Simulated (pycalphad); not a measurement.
Source of the numbers: pycalphad with the COST 507 light-alloy database (1999); pressure 1 atm. The database dates from 1999; later assessments differ in places, in temperatures and in the compounds included. Amounts are mole fractions of atoms.

Problem. Give the equilibrium state of Li-47.29Al (wt.%) at 287 °C.

Solution. AL4LI9, fraction 0.524, with 63.3 Al wt.%; liquid, fraction 0.476, with 18.5 Al wt.%.

Problem. Give the equilibrium state of Li-47.29Al (wt.%) at 127 °C.

Solution. AL4LI9, fraction 0.609, with 63.3 Al wt.%; bcc, fraction 0.391, with 0.12 Al wt.%.

Database names, with the compositions (at.%) that they take in these runs: AL4LI9: Li 69 Al 31.
